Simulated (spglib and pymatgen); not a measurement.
```
La(BOs)2
1.0
    0.00000     4.59356     5.09690
    3.29208     0.00000     5.09690
    3.29208     4.59356     0.00000
La B Os
2 4 4
Direct
  0.00000   0.00000   0.00000
  0.25000   0.25000   0.25000
  0.31911   0.68089   0.31911
  0.68089   0.31911   0.68089
  0.93089   0.56911   0.93089
  0.56911   0.93089   0.56911
  0.63684   0.63684   0.36316
  0.36316   0.36316   0.63684
  0.61316   0.61316   0.88684
  0.88684   0.88684   0.61316
```

Problem. Compute the reciprocal basis b1, b2, b3 (a_i·b_j = 2π δ_ij).

Solution. rows in 1/Å:
```
-0.9543   0.6839   0.6164
 0.9543  -0.6839   0.6164
 0.9543   0.6839  -0.6164
```

Zone volume 1.609 Å⁻³.

Problem. How many irreducible k-points remain of a Γ-centred 6×6×6 mesh, with time reversal?

Solution. 46 of 216.

Structure: Materials Project mp-1095136, relaxed with DFT. Worked out with spglib and pymatgen to 0.01 Å.
